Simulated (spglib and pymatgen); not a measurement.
Space group I-42m (No. 121); a = b = 6.9366 Å, c = 9.8168 Å, α = β = γ = 90.00°

| atom | site | symmetry | x | y | z |
|---|---|---|---|---|---|
| La | 2a | -42m | 0.0000 | 0.0000 | 0.0000 |
| Sn | 8i | ..m | 0.3218 | 0.3218 | 0.2033 |
| Sn | 4c | 222. | 0.0000 | 0.5000 | 0.0000 |
| Ru | 8i | ..m | 0.1707 | 0.1707 | 0.4204 |

All La atoms are moved by 0.15 Å along [100], the rest is kept.

Question: Which space group has the crystal after this change?

Answer: Monoclinic, point group 2 (order 2, from 8), Pearson symbol mS22. (No energy is implied.) Sites in one of the equivalent settings:

Space group C2 (No. 5); a = 12.020 Å, b = c = 6.937 Å, α = γ = 90.00°, β = 125.25°

```
atom  site  symmetry       x       y       z
----  ----  --------  ------  ------  ------
La      2a         2  0.0000  0.9784  0.0000
Sn      4c         1  0.2033  0.3218  0.5251
Sn      4c         1  0.2967  0.1782  0.1185
Sn      2a         2  0.0000  0.5000  0.0000
Sn      2b         2  0.5000  0.5000  0.5000
Ru      4c         1  0.0796  0.6707  0.4089
Ru      4c         1  0.0796  0.3293  0.7504
```

Structure: Materials Project mp-1206665, relaxed with DFT. (spglib and pymatgen; tolerance 0.01 Å.)
